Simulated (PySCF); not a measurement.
Ligands exchanged one at a time, Ge Br-OCH3. All species are isolated molecules in the gas phase. One relaxed conformer stands for each flexible species; it need not be the lowest. Strings in code marks are SMILES.

Calculation: ωB97X-D3(BJ)/def2-TZVP // PBE0-D3(BJ)/def2-SVP run with PySCF. All candidates: neutral, multiplicity 1. Delta-SCF ions had no search for a lower state. Excitations are Tamm–Dancoff values on a coarser integration grid. The basis has no diffuse functions, so Rydberg states are missing or too high.

| Property | Result |
|---|---|
| vertical ionisation energy (Delta-SCF) | 10.73 eV |
| HOMO–LUMO gap | 12.50 eV |
| S1 excitation (TDA) | 6.97 eV |

Question: Which member has these values?
(A) `C[O][Ge]([Br])([Br])[Br]` (C–O–Ge–Br torsion 60°)
(B) `C[O][Ge]([O]C)([O]C)[O]C`
(C) `C[O][Ge]([Br])([O]C)[O]C`

Answer: C, `C[O][Ge]([Br])([O]C)[O]C`. The others give `C[O][Ge]([Br])([Br])[Br]` (C–O–Ge–Br torsion 60°): 11.07 eV, 10.85 eV, 5.70 eV; `C[O][Ge]([O]C)([O]C)[O]C`: 10.41 eV, 13.01 eV, 7.59 eV
